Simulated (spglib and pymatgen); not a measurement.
## Cs₂TlBiI₆ in Fm-3m

Space group Fm-3m (No. 225); a = 12.8518 Å, b = 12.8518 Å, c = 12.8518 Å, α = 90.00°, β = 90.00°, γ = 90.00°

```
atom  site  symmetry       x       y       z
----  ----  --------  ------  ------  ------
Cs      8c      -43m  0.2500  0.2500  0.2500
Tl      4b      m-3m  0.5000  0.5000  0.5000
Bi      4a      m-3m  0.0000  0.0000  0.0000
I      24e      4m.m  0.0000  0.0000  0.2406
```

Q: Decompose the zone-centre vibrations into irreducible representations and say which are IR or Raman active.

A: Point group m-3m, 10 atoms in the primitive cell, 30 modes. Γ = A1g + Eg + T1g + 2T2g + 5T1u + T2u. Acoustic: T1u. IR active: 4T1u. Raman active: A1g + Eg + 2T2g. Silent: T1g + T2u. (Labels as in phonopy's character tables, standard setting.)

Coordinates from mp-1112501 of the Materials Project (computed, not measured). Analysis: spglib and pymatgen, 0.01 Å.
